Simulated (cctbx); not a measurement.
# Occupancies in ErAgP2

Cell a = 3.7690 Å, b = 19.7550 Å, c = 5.3192 Å, α = 90.00°, β = 133.27°, γ = 90.00°; space group P2_1/c (no. 14); nominal formula ErAgP2.

The data are simulated with cctbx, not measured: Ga Kα, λ = 1.3414 Å, to d = 0.8 Å, 70 % of the full sphere, strongest reflection 20000 counts, noise from counting, a 6 % proportional error and a noise floor of 8 counts (s.d.); no absorption.

With every site full:

```text
Rint 0.047, 585 unique reflections to 0.80 A
cycle     R1     wR2    GooF  max shift (A)
   1  0.0560  0.1782   2.644   0.01049
   3  0.0254  0.0644   0.956   0.00029
final R1 0.0254 wR2 0.0644 GooF 0.956  parameters 36  data/parameter 16.2
atom        x        y        z      Ueq    occ   su(xyz)  su(Uiso or U11)
Er1    0.99709  0.61711  0.25367   0.0173  1.000  0.00020  0.0003
Ag2    0.50584  0.75120  0.26933   0.0205  1.000  0.00022  0.0003
P1     0.01073  0.83040  0.26793   0.0305  1.000  0.00104  0.0011
P2     0.47895  0.50029  0.21759   0.0335  1.000  0.00143  0.0014
difference map: max 1.40 min -1.24 rms 0.36
Q1    0.2973  0.0277  0.8647    4    1.42  1.46 A from P2
Q2    0.0440  0.5296  0.4957    4    1.32  1.47 A from P2
Q3    0.2433  0.0034  0.2910    4    1.30  1.08 A from P2
Q4    0.4285  0.6127  0.7253    4    1.20  1.83 A from Er1
Q5    0.3911  0.5992  0.1038    4    1.20  1.87 A from Er1
Q6    0.4706  0.5833  0.3420    4    1.13  1.64 A from Er1
```

With the occupancies of the suspect sites free, each still typed as its main element:

```text
Rint 0.047, 585 unique reflections to 0.80 A
cycle     R1     wR2    GooF  max shift (A)
   1  0.0828  0.2135   3.174   0.00028
   5  0.0251  0.0636   0.946   0.00003
final R1 0.0251 wR2 0.0636 GooF 0.945  parameters 38  data/parameter 15.4
atom        x        y        z      Ueq    occ   su(xyz)  su(Uiso or U11)
Er1    0.99709  0.61711  0.25367   0.0171  0.993  0.00019  0.0003
Ag2    0.50585  0.75121  0.26933   0.0209  1.006  0.00022  0.0004
P1     0.01071  0.83041  0.26789   0.0307  1.000  0.00103  0.0012
P2     0.47882  0.50028  0.21750   0.0336  1.000  0.00141  0.0015
su of occupancy Er1: 0.011
su of occupancy Ag2: 0.011
difference map: max 1.39 min -1.24 rms 0.36
Q1    0.2973  0.0278  0.8647    4    1.41  1.46 A from P2
Q2    0.0441  0.5296  0.4961    4    1.32  1.47 A from P2
Q3    0.2436  0.0034  0.2908    4    1.28  1.08 A from P2
Q4    0.4275  0.6127  0.7244    4    1.19  1.83 A from Er1
Q5    0.3915  0.5992  0.1036    4    1.19  1.86 A from Er1
Q6    0.1832  0.2255  0.7751    4    1.14  1.26 A from P1
```

**Question.** What is the disorder?

X-rays count electrons. Er1 refines to 0.993(0.011), or 67.5 electrons; the site truly holds 0.95 Er and 0.05 Ag, 66.9 electrons, which is 0.985 of Er; Ag2 refines to 1.006(0.011), or 47.3 electrons; the site truly holds 0.95 Ag and 0.05 Er, 48.0 electrons, which is 1.022 of Ag. All are within 3 s.u. of full, so these data don't show the disorder. Occupancy correlates with U and the scale, and the two elements' form factors differ in shape, so the match is approximate.

Freeing them takes R1 from 0.0254 to 0.0251 and GooF from 0.96 to 0.94.

The model was made for the exercise: a known structure type with other elements put in, its volume estimated, not relaxed; displacement parameters are assumed.

Measured cost of the runs behind these results (cctbx, ErAgP2), all on 1 thread of Arm Neoverse V2, shared host:

| run | wall time |
| --- | --- |
| refinement (altered settings) | 0.42 s |
| refinement | 0.5 s |

[Middle refinement cycles are left out of these outputs.]

[Logs are printed without paths, hosts, clocks, repeated set-up lines and the standing remarks that a program may print on its own settings, such as how far it seeks lower states.]
